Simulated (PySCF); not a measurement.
Gas-phase reaction: 2 SbH3 + 3 O → Sb2 + 3 H2O

Energies from PySCF, thermal terms from the rigid-rotor harmonic-oscillator model, ideal gas at 1 bar. † marks an energy on the PBE0/def2-TZVP geometry and frequencies. MP2 freezes the core. Open shells (unrestricted): O (multiplicity 3, electronic degeneracy 9); the rest are closed-shell singlets. Spin-orbit splitting is ignored; it lowers the true energy and changes the entropy of O. Sb: scalar-relativistic def2 core potential, no spin-orbit coupling. MP2 isn't extrapolated to the basis-set limit; its ΔH°(298 K) is -1442.6 kJ in def2-SVP and -1576.4 kJ in def2-TZVPP. The harmonic model lacks anharmonicity and excited electronic states, which grow with temperature; levels with a mode under 35 cm⁻¹ are left out.

```csv
level,"ΔE electronic, kJ","ΔH°(298 K), kJ","ΔS°(298 K), J/K","ΔG°(1200 K), kJ"
MP2/def2-SVP†,-1513,-1443,-129,-1270
PBE/def2-TZVP†,-1582,-1511,-129,-1339
PBE0/def2-SVP†,-1437,-1367,-129,-1194
r2SCAN/def2-TZVP†,-1487,-1416,-129,-1244
ωB97X-V/def2-TZVP†,-1438,-1368,-129,-1196
```
ΔH° is lowest at PBE/def2-TZVP† and highest at PBE0/def2-SVP†. No reference value is set beside these.
